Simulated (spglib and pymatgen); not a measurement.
Space group P6₃/mcm (No. 193); a = b = 8.0440 Å, c = 5.4258 Å, α = β = 90.00°, γ = 120.00°

```tsv
atom	site	symmetry	x	y	z
Ti	6g	m2m	0.2434	0.2434	0.7500
Ti	4d	3.2	0.3333	0.6667	0.0000
Sn	6g	m2m	0.3914	0.3914	0.2500
```

Problem. Generate every atomic position in the conventional cell.

Solution. 16 atoms, in fractional coordinates:

| atom | x | y | z |
|---|---|---|---|
| Ti | 0.0000 | 0.2434 | 0.2500 |
| Ti | 0.0000 | 0.7566 | 0.7500 |
| Ti | 0.2434 | 0.0000 | 0.2500 |
| Ti | 0.2434 | 0.2434 | 0.7500 |
| Ti | 0.7566 | 0.0000 | 0.7500 |
| Ti | 0.7566 | 0.7566 | 0.2500 |
| Ti | 0.3333 | 0.6667 | 0.0000 |
| Ti | 0.3333 | 0.6667 | 0.5000 |
| Ti | 0.6667 | 0.3333 | 0.0000 |
| Ti | 0.6667 | 0.3333 | 0.5000 |
| Sn | 0.0000 | 0.3914 | 0.7500 |
| Sn | 0.0000 | 0.6086 | 0.2500 |
| Sn | 0.3914 | 0.0000 | 0.7500 |
| Sn | 0.3914 | 0.3914 | 0.2500 |
| Sn | 0.6086 | 0.0000 | 0.2500 |
| Sn | 0.6086 | 0.6086 | 0.7500 |

The structure is the DFT-relaxed one (GGA, GGA+U or r2SCAN) of Materials Project entry mp-20847. (spglib and pymatgen; tolerance 0.01 Å.)
